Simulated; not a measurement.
One thermal frame of composition LiAlF4, cell Li16Al16F64, first heated far above this temperature, then brought to it, held near 5 GPa [in the run: it was liquid; mean temperature 1250 K (target 1240 K); density 2.63 g/cm³, volume -11 % from the start cell's], 1240 K, computed (plane waves, PAW) at several levels on the same positions and k-sampling (Γ only); no spin polarisation or spin-orbit coupling.

The frame comes from MD with PBE. The base level is PBE (cutoff 420 eV), whose static pressure on this k-sampling is 4.1 GPa. On the run's last frame a denser k-mesh moved the forces by 0.001 eV/Å rms, the static pressure by -0.01 GPa and the free energy by 0 meV/atom, which is about how far such values are converged. That check is the base level's. Differences between levels on one k-sampling err less than the absolute values. Cutoffs of the other levels: 500 eV for r2SCAN, the files' default (420 eV for most) otherwise. Volume per atom 11.56 Å³.

| level | static pressure less the base's (GPa) | rms force change from the base (eV/Å) | gap at the supercell's Γ (eV) | cost |
|---|---|---|---|---|
| PBE | 0 | 0 | 5.23 | (base) |
| r2SCAN | -4.1 | 0.13 | 5.98 | about 70 core-seconds (a rough figure) |

The program is a code for electronic structure.
